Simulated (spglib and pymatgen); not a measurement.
**BaO in P6₃/mmc**

Space group P6₃/mmc (No. 194); a = 3.819 Å, b = 3.819 Å, c = 6.654 Å, α = 90.00°, β = 90.00°, γ = 120.00°

```tsv
atom	site	symmetry	x	y	z
Ba	2c	-6m2	0.3333	0.6667	0.2500
O	2a	-3m.	0.0000	0.0000	0.0000
```

Q: Describe the stacking of atomic layers parallel to (001) and the surface mesh of an ideal cut.

A: Surface mesh 3.819 Å × 3.819 Å, angle 120.0°, area 12.63 Å². The stacking repeats (up to a lateral shift) every 6.654 Å. Layers (atoms within 0.1 Å grouped), per mesh:

| layer | height (Å) | atoms | formal charge | gap to next (Å) |
|---|---|---|---|---|
| 1 | 0.00 | O | -2 | 1.66 |
| 2 | 1.66 | Ba | +2 | 1.66 |
| 3 | 3.33 | O | -2 | 1.66 |
| 4 | 4.99 | Ba | +2 | 1.66 |

With formal charges Ba +2, O -2: every repeat unit of whole layers carries a dipole, Tasker type III (polar); the ideal cut needs charge compensation.

The structure is the DFT-relaxed one (GGA, GGA+U or r2SCAN) of Materials Project entry mp-1008500. By spglib and pymatgen, symprec 0.01 Å.
